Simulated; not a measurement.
# Preparing NaMoO3F (P2_1/m) as a host crystal, part 3 of 3

Before any defect goes in: NaMoO3F (P2_1/m) at rest, and how it screens a charge.

Plane-wave PAW DFT, PBEsol; relaxation of the host's cell and atoms; PAW set soft_1 (the session's first sound run).

So far. Step 3 (Dielectric tensors of the host): The principal values of the electronic dielectric tensor are 2.82, 3.06 and 4.26. The principal values of the static dielectric tensor are 5.60, 8.79 and 26.34.

### Step 6. Defect free supercell relaxed from its symmetric sites

This cell, the one that will hold the defects, is built from the relaxed host. Its coarser k-points can move the atoms a little, so it is relaxed from the symmetric sites, as the reference for the test of stability.

This step: plane-wave PAW DFT, PBEsol; relaxation of the defect-free supercell from its symmetric sites; PAW set soft_1.

File pristine.symmetric/input.yaml:

```yaml
crystal:
  lattice:
    - [-2.4828408182, 3.6839751058, 6.8140624964]
    - [4.0430311529, 0.0, 6.7735425359]
    - [6.5258719711, 3.6839751058, -0.0405199606]
  atoms:
    - { symbol: Na, position: [0.321448567, 0.9725621022, 0.928551433] }
    - { symbol: Na, position: [0.821448567, 0.4725621022, 0.428551433] }
    - { symbol: Na, position: [0.178551433, 0.5274378978, 0.571448567] }
    - { symbol: Na, position: [0.678551433, 0.0274378978, 0.071448567] }
    - { symbol: Mo, position: [0.1793611397, 0.5353335558, 0.0706388603] }
    - { symbol: Mo, position: [0.6793611397, 0.0353335558, 0.5706388603] }
    - { symbol: Mo, position: [0.3206388603, 0.9646664442, 0.4293611397] }
    - { symbol: Mo, position: [0.8206388603, 0.4646664442, 0.9293611397] }
    - { symbol: O, position: [0.320972016, 0.4293155326, 0.929027984] }
    - { symbol: O, position: [0.820972016, 0.9293155326, 0.429027984] }
    - { symbol: O, position: [0.179027984, 0.0706844674, 0.570972016] }
    - { symbol: O, position: [0.679027984, 0.5706844674, 0.070972016] }
    - { symbol: O, position: [0.2045660157, 0.7436479383, 0.0454339843] }
    - { symbol: O, position: [0.7045660157, 0.2436479383, 0.5454339843] }
    - { symbol: O, position: [0.2954339843, 0.7563520617, 0.4545660157] }
    - { symbol: O, position: [0.7954339843, 0.2563520617, 0.9545660157] }
    - { symbol: O, position: [0.1067535921, 0.2641426701, 0.1432464079] }
    - { symbol: O, position: [0.6067535921, 0.7641426701, 0.6432464079] }
    - { symbol: O, position: [0.3932464079, 0.2358573299, 0.3567535921] }
    - { symbol: O, position: [0.8932464079, 0.7358573299, 0.8567535921] }
    - { symbol: F, position: [0.4943597631, 0.1083332595, 0.7556402369] }
    - { symbol: F, position: [0.9943597631, 0.6083332595, 0.2556402369] }
    - { symbol: F, position: [0.0056402369, 0.3916667405, 0.7443597631] }
    - { symbol: F, position: [0.5056402369, 0.8916667405, 0.2443597631] }
basis:
  ecutwfc: 420
  xc_grid: 2
hamiltonian:
  xc: pbesol
  pseudopotentials: { kind: paw, paw: { folder: soft_1 }, xc_functional: pbe }
kpoints:
  mp_grid: { grid: [1, 1, 1], shift: [0.25, 0.25, 0.25] }
scf:
  occupations: { method: fermi_dirac, width: 0.01 }
  max_iter: 80
output:
  forces: true
relax:
  f_tol: 0.01
  max_steps: 60
  escape_saddle: false
checkpoint:
  write: "../pristine.symmetric.run"
  compress: false
  write_wavefunctions: false
  write_every: 100000
```

The run is started by

```sh
$ dft run input.yaml --threads 4 --pin off --max-ram 15073MiB --backend cpu --events-out ev --progress --plain --runs-dir out
```

Numbers of over 12 decimals in the logs are rounded to 6 here.

Output:

```text
[...]
Crystal: 24 atoms, lattice volume = 326.895 Å³
Basis set: ecut = 420 eV, 6399 PW (Γ), exchange–correlation on 120×108×108 points (8 copies of the dense FFT grid, shifted against one another)
Bands: 120, of which v1, the nominal top of the filled ones, is band 96 counted from 1 (95 counted from 0)
Symmetry: 4 space group operations
k-points: 1
[...]
SCF iter   1: F=—  HF=-35456.525253 eV  |F-HF|=—  |Δ(HF+E_count)|=         —  Δρ=1.50e-1  dr2=8.14e1  ethr=3.10e-3  ⟨swp⟩=6.0  Hψ=397  notcnv=0  defer=12
[...]
SCF iter  13: F=-35437.223204 eV  HF=-35437.223204 eV  |F-HF|=3.35e-8  |Δ(HF+E_count)|=   2.63e-8  Δρ=8.61e-6  dr2=2.10e-7  ethr=1.30e-9  ⟨swp⟩=3.0  Hψ=308  notcnv=0
SCF 1 converged in 13 iterations: F = -35437.223204 eV  dr2 = 2.10e-7
[...]
relax step   1: F+E_penalty+E_count = -35437.22320406 eV  Δ(F+E_penalty+E_count) = +0.000e0 eV  max|allowed force component| = 6.162e-2 eV/Å  Δτ_max = 0.0000 Å  (13 SCF iters, dr2 threshold 2.50e-6 eV, accepted)
[...]
relax step   2: F+E_penalty+E_count = -35437.22457592 eV  Δ(F+E_penalty+E_count) = -1.372e-3 eV  max|allowed force component| = 5.397e-2 eV/Å  Δτ_max = 0.0080 Å  (8 SCF iters, dr2 threshold 2.37e-7 eV, accepted)
relax step   3: F+E_penalty+E_count = -35437.22516049 eV  Δ(F+E_penalty+E_count) = -5.846e-4 eV  max|allowed force component| = 3.658e-2 eV/Å  Δτ_max = 0.0065 Å  (7 SCF iters, dr2 threshold 1.82e-7 eV, accepted)
relax step   4: F+E_penalty+E_count = -35437.22549789 eV  Δ(F+E_penalty+E_count) = -3.374e-4 eV  max|allowed force component| = 2.046e-2 eV/Å  Δτ_max = 0.0036 Å  (6 SCF iters, dr2 threshold 6.14e-7 eV, accepted)
relax step   5: F+E_penalty+E_count = -35437.22566219 eV  Δ(F+E_penalty+E_count) = -1.643e-4 eV  max|allowed force component| = 1.315e-2 eV/Å  Δτ_max = 0.0029 Å  (7 SCF iters, dr2 threshold 1.31e-7 eV, accepted)
relax step   6: F+E_penalty+E_count = -35437.22566338 eV  Δ(F+E_penalty+E_count) = -1.190e-6 eV  max|allowed force component| = 1.308e-2 eV/Å  Δτ_max = 0.0001 Å  (3 SCF iters, accepted)
relax step   7: F+E_penalty+E_count = -35437.22563540 eV  Δ(F+E_penalty+E_count) = +2.798e-5 eV  max|allowed force component| = 3.383e-2 eV/Å  Δτ_max = 0.0013 Å  (6 SCF iters, rejected (line search))
SCF iter   1: F=—  HF=-35437.225841 eV  |F-HF|=—  |Δ(HF+E_count)|=         —  Δρ=1.36e-4  dr2=3.04e-5  ethr=1.64e-7  ⟨swp⟩=2.0  Hψ=236  notcnv=0  defer=20
[...]
SCF iter   5: F=-35437.225689 eV  HF=-35437.225689 eV  |F-HF|=3.64e-8  |Δ(HF+E_count)|=   2.99e-8  Δρ=4.81e-6  dr2=7.62e-8  ethr=5.21e-11  ⟨swp⟩=3.0  Hψ=322  notcnv=0
SCF 8 converged in 5 iterations: F = -35437.225689 eV  dr2 = 7.62e-8
relax step   8: F+E_penalty+E_count = -35437.22568889 eV  Δ(F+E_penalty+E_count) = -2.551e-5 eV  max|allowed force component| = 2.263e-3 eV/Å  Δτ_max = 0.0007 Å  (5 SCF iters, accepted)
SCF converged after 5 iterations
Free energy (F): -35437.225689 eV
[...]
Internal energy: -35437.225689 eV  (E = F + TS)
E sigma→0 (E₀):  -35437.225689 eV
Fermi energy:    5.304454 eV
[...]
--- Forces (eV/Å), atoms counted from 1 ---
  atom   1  Na     0.00016217     0.00173483    -0.00027770
  atom   2  Na     0.00016217     0.00173483    -0.00027770
  atom   3  Na    -0.00016217    -0.00173483     0.00027770
  atom   4  Na    -0.00016217    -0.00173483     0.00027770
  atom   5  Mo     0.00019875    -0.00024038     0.00145460
  atom   6  Mo     0.00019875    -0.00024038     0.00145460
  atom   7  Mo    -0.00019875     0.00024038    -0.00145460
  atom   8  Mo    -0.00019875     0.00024038    -0.00145460
  atom   9  O      0.00077495     0.00226267    -0.00002080
  atom  10  O      0.00077495     0.00226267    -0.00002080
  atom  11  O     -0.00077495    -0.00226267     0.00002080
  atom  12  O     -0.00077495    -0.00226267     0.00002080
  atom  13  O     -0.00060376     0.00045843    -0.00161975
  atom  14  O     -0.00060376     0.00045843    -0.00161975
  atom  15  O      0.00060376    -0.00045843     0.00161975
  atom  16  O      0.00060376    -0.00045843     0.00161975
  atom  17  O      0.00047920    -0.00085826     0.00038452
  atom  18  O      0.00047920    -0.00085826     0.00038452
  atom  19  O     -0.00047920     0.00085826    -0.00038452
  atom  20  O     -0.00047920     0.00085826    -0.00038452
  atom  21  F     -0.00035723    -0.00043943     0.00057596
  atom  22  F     -0.00035723    -0.00043943     0.00057596
  atom  23  F      0.00035723     0.00043943    -0.00057596
  atom  24  F      0.00035723     0.00043943    -0.00057596
  max |Σ_I F_I| component: 4.34e-19 eV/Å
--- Relaxed structure (8 steps of the walk, 7 accepted, 0 SCFs on fresh bases) ---
  F+E_penalty+E_count = -35437.22568889 eV   max|allowed force component| = 2.263e-3 eV/Å
  atoms:
    - { symbol: Na, position: [0.320011, 0.974021, 0.928336] }
    - { symbol: Na, position: [0.820011, 0.474021, 0.428336] }
    - { symbol: Na, position: [0.179989, 0.525979, 0.571664] }
    - { symbol: Na, position: [0.679989, 0.025979, 0.071664] }
    - { symbol: Mo, position: [0.178736, 0.536015, 0.069340] }
    - { symbol: Mo, position: [0.678736, 0.036015, 0.569340] }
    - { symbol: Mo, position: [0.321264, 0.963985, 0.430660] }
    - { symbol: Mo, position: [0.821264, 0.463985, 0.930660] }
    - { symbol: O, position: [0.322143, 0.427506, 0.930004] }
    - { symbol: O, position: [0.822143, 0.927506, 0.430004] }
    - { symbol: O, position: [0.177857, 0.072494, 0.569996] }
    - { symbol: O, position: [0.677857, 0.572494, 0.069996] }
    - { symbol: O, position: [0.203848, 0.744601, 0.043626] }
    - { symbol: O, position: [0.703848, 0.244601, 0.543626] }
    - { symbol: O, position: [0.296152, 0.755399, 0.456374] }
    - { symbol: O, position: [0.796152, 0.255399, 0.956374] }
    - { symbol: O, position: [0.106637, 0.263832, 0.143342] }
    - { symbol: O, position: [0.606637, 0.763832, 0.643342] }
    - { symbol: O, position: [0.393363, 0.236168, 0.356658] }
    - { symbol: O, position: [0.893363, 0.736168, 0.856658] }
    - { symbol: F, position: [0.496369, 0.106526, 0.757544] }
    - { symbol: F, position: [0.996369, 0.606526, 0.257544] }
    - { symbol: F, position: [0.003631, 0.393474, 0.742456] }
    - { symbol: F, position: [0.503631, 0.893474, 0.242456] }
```

Wall time 9.3 s (4 threads of Arm Neoverse V1, shared host); peak memory 0.58 GiB.

The steps of the relaxation:

```csv
step,energy less that of the first step (eV),largest force component (eV/Å)
1,0.0000,0.0616
2,-0.0014,0.0540
3,-0.0020,0.0366
4,-0.0023,0.0205
5,-0.0025,0.0131
6,-0.0025,0.0131
7,-0.0024,0.0338
8,-0.0025,0.0023
```

Relaxation step 7 was tried and not accepted.

Forces are held to the 4 operations that the run works with; a distortion that breaks them can't arise in this run.

The atoms that moved most (Å):

```csv
atom,dx,dy,dz,length
F23,0.000,-0.014,-0.001,0.014
F21,0.000,0.014,0.001,0.014
F24,0.000,-0.014,-0.001,0.014
F22,0.000,0.014,0.001,0.014
O14,-0.006,-0.009,0.002,0.011
O16,0.006,0.009,-0.002,0.011
O15,0.006,0.009,-0.002,0.011
O13,-0.006,-0.009,0.002,0.011
```

The relaxed structure:

```xyz
24
Lattice="-2.4828 3.6840 6.8141 4.0430 0.0000 6.7735 6.5259 3.6840 -0.0405" Properties=species:S:1:pos:R:3 pbc="T T T"
Na    9.2017    4.5989    8.7405
Na    2.6758    4.5989    8.7811
Na    5.4103    2.7691    4.7660
Na   -1.1156    2.7691    4.8066
Mo    2.1759    0.9139    4.8458
Mo    2.1759    4.5979    4.8458
Mo    5.9102    2.7701    8.7013
Mo    5.9102    6.4540    8.7013
O     6.9977    4.6129    5.0531
O     4.5148    4.6129   11.8672
O     3.5712    2.7551    1.6799
O     1.0884    2.7551    8.4939
O     2.7890    0.9117    6.4309
O     2.7890    4.5957    6.4309
O     5.2970    2.7723    7.1162
O     5.2970    6.4563    7.1162
O     1.7374    0.9209    2.5079
O     5.7804    4.6049    9.2814
O     2.3057    2.7631    4.2656
O     6.3487    6.4470   11.0392
F     4.1419    4.6194    4.0732
F     1.6591    4.6194   10.8872
F     6.4270    2.7486    2.6599
F     3.9441    2.7486    9.4739
```

### Step 7. Defect free supercell relaxed from displaced atoms

This step: plane-wave PAW DFT, PBEsol; relaxation of the defect-free supercell from random displacements, a test of the host's stability; PAW set soft_1.

pristine.rattled/input.yaml, as its differences from pristine.symmetric/input.yaml of step 6:

```diff
@@ -45,6 +45,6 @@
   f_tol: 0.01
-  max_steps: 60
-  escape_saddle: false
+  max_steps: 120
+  random_displacement: { amplitude: 0.08, seed: 332 }
 checkpoint:
-  write: "../pristine.symmetric.run"
+  write: "../pristine.rattled.run"
   compress: false
```

Output:

```text
[...]
Crystal: 24 atoms, lattice volume = 326.895 Å³
Basis set: ecut = 420 eV, 6399 PW (Γ), exchange–correlation on 120×108×108 points (8 copies of the dense FFT grid, shifted against one another)
Bands: 120, of which v1, the nominal top of the filled ones, is band 96 counted from 1 (95 counted from 0)
Symmetry: 1 space group operations
k-points: 1
[...]
SCF iter   1: F=—  HF=-35456.052217 eV  |F-HF|=—  |Δ(HF+E_count)|=         —  Δρ=1.51e-1  dr2=8.44e1  ethr=3.10e-3  ⟨swp⟩=5.0  Hψ=407  notcnv=0  defer=11
[...]
SCF iter  14: F=-35436.264448 eV  HF=-35436.264448 eV  |F-HF|=4.15e-7  |Δ(HF+E_count)|=   1.35e-6  Δρ=1.75e-5  dr2=9.13e-7  ethr=1.30e-9  ⟨swp⟩=4.0  Hψ=364  notcnv=0
SCF 1 converged in 14 iterations: F = -35436.264448 eV  dr2 = 9.13e-7
[...]
relax step   1: F+E_penalty+E_count = -35436.26444800 eV  Δ(F+E_penalty+E_count) = +0.000e0 eV  max|allowed force component| = 5.417e0 eV/Å  Δτ_max = 0.0000 Å  (14 SCF iters, dr2 threshold 2.50e-6 eV, accepted)
[...]
relax step   2: F+E_penalty+E_count = -35437.11395543 eV  Δ(F+E_penalty+E_count) = -8.495e-1 eV  max|allowed force component| = 1.379e0 eV/Å  Δτ_max = 0.1183 Å  (8 SCF iters, dr2 threshold 1.00e-4 eV, accepted)
relax step   3: F+E_penalty+E_count = -35437.17746072 eV  Δ(F+E_penalty+E_count) = -6.351e-2 eV  max|allowed force component| = 4.194e-1 eV/Å  Δτ_max = 0.2000 Å  (8 SCF iters, dr2 threshold 1.00e-4 eV, accepted)
relax step   4: F+E_penalty+E_count = -35437.21582936 eV  Δ(F+E_penalty+E_count) = -3.837e-2 eV  max|allowed force component| = 1.886e-1 eV/Å  Δτ_max = 0.1139 Å  (7 SCF iters, dr2 threshold 1.14e-5 eV, accepted)
relax step   5: F+E_penalty+E_count = -35437.22197299 eV  Δ(F+E_penalty+E_count) = -6.144e-3 eV  max|allowed force component| = 1.183e-1 eV/Å  Δτ_max = 0.0327 Å  (7 SCF iters, dr2 threshold 3.29e-6 eV, accepted)
relax step   6: F+E_penalty+E_count = -35437.22482294 eV  Δ(F+E_penalty+E_count) = -2.850e-3 eV  max|allowed force component| = 6.825e-2 eV/Å  Δτ_max = 0.0217 Å  (7 SCF iters, dr2 threshold 2.83e-6 eV, accepted)
relax step   7: F+E_penalty+E_count = -35437.22418134 eV  Δ(F+E_penalty+E_count) = +6.416e-4 eV  max|allowed force component| = 4.614e-2 eV/Å  Δτ_max = 0.0179 Å  (6 SCF iters, dr2 threshold 1.55e-6 eV, rejected (line search))
relax step   8: F+E_penalty+E_count = -35437.22541167 eV  Δ(F+E_penalty+E_count) = -5.887e-4 eV  max|allowed force component| = 4.567e-2 eV/Å  Δτ_max = 0.0072 Å  (8 SCF iters, accepted)
relax step   9: F+E_penalty+E_count = -35437.22567142 eV  Δ(F+E_penalty+E_count) = -2.598e-4 eV  max|allowed force component| = 9.790e-3 eV/Å  Δτ_max = 0.0041 Å  (6 SCF iters, dr2 threshold 6.95e-7 eV, accepted)
[...]
SCF iter   3: F=-35437.225672 eV  HF=-35437.225672 eV  |F-HF|=1.24e-8  |Δ(HF+E_count)|=   6.56e-9  Δρ=3.17e-6  dr2=4.26e-8  ethr=5.21e-11  ⟨swp⟩=4.0  Hψ=318  notcnv=0
SCF 10 converged in 3 iterations: F = -35437.225672 eV  dr2 = 4.26e-8
relax step  10: F+E_penalty+E_count = -35437.22567154 eV  Δ(F+E_penalty+E_count) = -1.177e-7 eV  max|allowed force component| = 9.798e-3 eV/Å  Δτ_max = 0.0000 Å  (3 SCF iters, accepted)
SCF converged after 3 iterations
Free energy (F): -35437.225672 eV
[...]
Internal energy: -35437.225672 eV  (E = F + TS)
E sigma→0 (E₀):  -35437.225672 eV
Fermi energy:    5.304548 eV
[...]
--- Forces (eV/Å), atoms counted from 1 ---
  atom   1  Na     0.00072891     0.00071051     0.00096784
  atom   2  Na    -0.00100626     0.00097025     0.00012687
  atom   3  Na     0.00071429    -0.00085730     0.00058569
  atom   4  Na     0.00084218     0.00070476     0.00008205
  atom   5  Mo    -0.00459282    -0.00979358    -0.00399503
  atom   6  Mo    -0.00414586     0.00915293    -0.00310633
  atom   7  Mo     0.00367220     0.00048283     0.00517740
  atom   8  Mo     0.00441560     0.00155775    -0.00067463
  atom   9  O      0.00272115     0.00308808    -0.00093124
  atom  10  O      0.00651557     0.00075058    -0.00006435
  atom  11  O     -0.00545786     0.00208759    -0.00261940
  atom  12  O     -0.00185442     0.00106144    -0.00043014
  atom  13  O      0.00137561     0.00044370     0.00229496
  atom  14  O      0.00048908    -0.00006001     0.00353367
  atom  15  O      0.00054750    -0.00183652    -0.00136936
  atom  16  O     -0.00169445     0.00015208     0.00141760
  atom  17  O     -0.00171962     0.00427458    -0.00099605
  atom  18  O      0.00141726    -0.00344157     0.00083819
  atom  19  O     -0.00247233    -0.00160519    -0.00401510
  atom  20  O     -0.00120252     0.00229015     0.00381484
  atom  21  F     -0.00052600    -0.00212031     0.00387988
  atom  22  F      0.00025358    -0.00097723     0.00180699
  atom  23  F      0.00044832    -0.00277335    -0.00233510
  atom  24  F      0.00055287    -0.00416474    -0.00411649
  max |Σ_I F_I| component: 1.27e-4 eV/Å
--- Relaxed structure (10 steps of the walk, 9 accepted, 0 SCFs on fresh bases) ---
  F+E_penalty+E_count = -35437.22567154 eV   max|allowed force component| = 9.798e-3 eV/Å
  atoms:
    - { symbol: Na, position: [0.322133, 0.973862, 0.927917] }
    - { symbol: Na, position: [0.822034, 0.474025, 0.427948] }
    - { symbol: Na, position: [0.182062, 0.525884, 0.571092] }
    - { symbol: Na, position: [0.681952, 0.026097, 0.070877] }
    - { symbol: Mo, position: [0.180783, 0.536035, 0.068848] }
    - { symbol: Mo, position: [0.680793, 0.035987, 0.568780] }
    - { symbol: Mo, position: [0.323273, 0.964023, 0.430084] }
    - { symbol: Mo, position: [0.823272, 0.464057, 0.930081] }
    - { symbol: O, position: [0.324168, 0.427607, 0.929455] }
    - { symbol: O, position: [0.824258, 0.927446, 0.429474] }
    - { symbol: O, position: [0.179792, 0.072731, 0.569298] }
    - { symbol: O, position: [0.679792, 0.572658, 0.069341] }
    - { symbol: O, position: [0.205778, 0.744709, 0.043082] }
    - { symbol: O, position: [0.705951, 0.244484, 0.543223] }
    - { symbol: O, position: [0.298247, 0.755361, 0.455883] }
    - { symbol: O, position: [0.798088, 0.255518, 0.955799] }
    - { symbol: O, position: [0.108643, 0.263892, 0.142795] }
    - { symbol: O, position: [0.608686, 0.763832, 0.642755] }
    - { symbol: O, position: [0.395421, 0.236286, 0.356140] }
    - { symbol: O, position: [0.895383, 0.736107, 0.856144] }
    - { symbol: F, position: [0.498427, 0.106326, 0.757080] }
    - { symbol: F, position: [0.998386, 0.606481, 0.257018] }
    - { symbol: F, position: [0.005834, 0.393356, 0.742060] }
    - { symbol: F, position: [0.505806, 0.893535, 0.242016] }
```

Wall time 17 s (4 threads); peak memory 0.57 GiB.

The steps of the relaxation:

```csv
step,energy less that of the first step (eV),largest force component (eV/Å)
1,0.0000,5.4169
2,-0.8495,1.3795
3,-0.9130,0.4194
4,-0.9514,0.1886
5,-0.9575,0.1183
6,-0.9604,0.0683
7,-0.9597,0.0461
8,-0.9610,0.0457
9,-0.9612,0.0098
10,-0.9612,0.0098
```

Relaxation step 7 was tried and not accepted.

The atoms that moved most (Å, from the sites as typed, ahead of the random displacement, the mean shift of all atoms taken out):

```csv
atom,dx,dy,dz,length
F21,0.000,0.015,0.000,0.015
F22,0.000,0.014,0.001,0.014
F24,0.000,-0.014,0.000,0.014
F23,0.000,-0.013,-0.001,0.013
O15,0.006,0.010,-0.002,0.012
O13,-0.006,-0.010,0.002,0.011
O16,0.007,0.009,-0.002,0.011
O11,0.004,-0.009,0.005,0.011
```

Final coordinates:

```xyz
24
Lattice="-2.4828 3.6840 6.8141 4.0430 0.0000 6.7735 6.5259 3.6840 -0.0405" Properties=species:S:1:pos:R:3 pbc="T T T"
Na    9.1930    4.6052    8.7539
Na    2.6683    4.6049    8.7949
Na    5.4010    2.7746    4.7795
Na   -1.1251    2.7734    4.8208
Mo    2.1676    0.9196    4.8599
Mo    2.1670    4.6034    4.8597
Mo    5.9016    2.7753    8.7152
Mo    5.9017    6.4593    8.7154
O     6.9895    4.6183    5.0677
O     4.5059    4.6187   11.8812
O     3.5628    2.7596    1.6947
O     1.0800    2.7598    8.5083
O     2.7811    0.9168    6.4448
O     2.7807    4.6019    6.4444
O     5.2885    2.7782    7.1303
O     5.2890    6.4613    7.1303
O     1.7290    0.9263    2.5220
O     5.7715    4.6103    9.2954
O     2.2977    2.7687    4.2805
O     6.3401    6.4526   11.0526
F     4.1330    4.6253    4.0858
F     1.6505    4.6249   10.9007
F     6.4185    2.7552    2.6741
F     3.9361    2.7550    9.4892
```

The relaxation ends 40 meV an atom lower than the displaced start, with a largest force component of 0.0098 eV/Å.

### Step 8. Summary of results

```json
{
  "primitive cell vectors, lengths": "6.526, 3.684, 7.252 Å",
  "electronic dielectric constant": "principal values (2.82, 3.06, 4.26)",
  "static dielectric constant": "principal values (5.60, 8.79, 26.34)",
  "gap on the k-mesh of the response run (PBEsol)": "3.26 eV",
  "supercell relaxed in its symmetry less the displaced and relaxed one": "0.000 eV",
  "energy an atom at one point at (¼, ¼, ¼) less that on the dense mesh": "0.001 eV"
}
```

**Reading.** Step 6: First to last step the energy falls by 0.002 eV; the largest move, 0.014 Å, is that of F23 and 3 other atoms alike. Step 7: The energy fell by 0.961 eV from the randomly displaced start; against the sites as typed, F21 ends farthest off, by 0.01 Å, once the mean shift is taken out. The displaced cell ends within 0.01 eV of the symmetric one relaxed in its symmetry, so no lower structure shows in this supercell. The k-mesh can miss the band edges, so this gap is an upper bound at this level. All at zero temperature.

[Logs are printed without paths, hosts, clocks, repeated set-up lines and the standing remarks that a program may print on its own settings, such as how far it seeks lower states.]

[Hosts, paths, dates, database ids (printed as entryN), source tags and the programs' standing remarks are cut or masked in the printed files.]

[Runs of the host that timed out are not shown.]

[For some hosts the program warned that the k-mesh of the response run may be too coarse for force constants and the static dielectric constant; such warnings are not always shown.]
